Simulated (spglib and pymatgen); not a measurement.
## Eu2SiS4 in P2₁/m

```cif
data_Eu4S8Si2
_chemical_formula_sum 'Eu4 Si2 S8'
_space_group_name_H-M_alt 'P21/m'
_space_group_IT_number 11
_space_group_name_Hall '-P 2yb'
_cell_length_a 6.54391
_cell_length_b 6.58889
_cell_length_c 8.10188
_cell_angle_alpha 90.000
_cell_angle_beta 108.115
_cell_angle_gamma 90.000
loop_
_atom_site_label
_atom_site_type_symbol
_atom_site_symmetry_multiplicity
_atom_site_Wyckoff_symbol
_atom_site_fract_x
_atom_site_fract_y
_atom_site_fract_z
_atom_site_occupancy
Eu1 Eu 2 e 0.78219 0.25000 0.44974 1
Eu2 Eu 2 e 0.27157 0.75000 0.06964 1
Si1 Si 2 e 0.22277 0.25000 0.29832 1
S1 S 4 f 0.00860 0.00018 0.23885 1
S2 S 2 e 0.41709 0.25000 0.13162 1
S3 S 2 e 0.39243 0.25000 0.56736 1
```

**Question.** How many optical modes are there at Γ, of which symmetry, and which show in IR and Raman spectra?

**Answer.** Point group 2/m, 14 atoms in the primitive cell, 42 modes. Γ = 13Ag + 8Bg + 8Au + 13Bu. Acoustic: Au + 2Bu. IR active: 7Au + 11Bu. Raman active: 13Ag + 8Bg. Silent: none. (Labels as in phonopy's character tables, standard setting.)

**Question.** Can this crystal be polar, piezoelectric or chiral, and how many independent tensor components has it?

**Answer.** 
| Item | Value |
|---|---|
| Point group | 2/m |
| Centre of inversion | yes |
| Chiral (Sohncke) group | no |
| Spontaneous polarisation | forbidden |
| Dielectric tensor | 4 independent; non-zero ε11, ε22, ε33, ε13 |
| Piezoelectric tensor | all zero |
| Elastic tensor | 13 independent; non-zero C11, C12, C13, C15, C22, C23, C25, C33, C35, C44, C46, C55, C66 |

(Cartesian frame: b along y, a along x; Voigt indices.)

Structure: Materials Project mp-22504, relaxed with DFT. By spglib and pymatgen, symprec 0.01 Å.
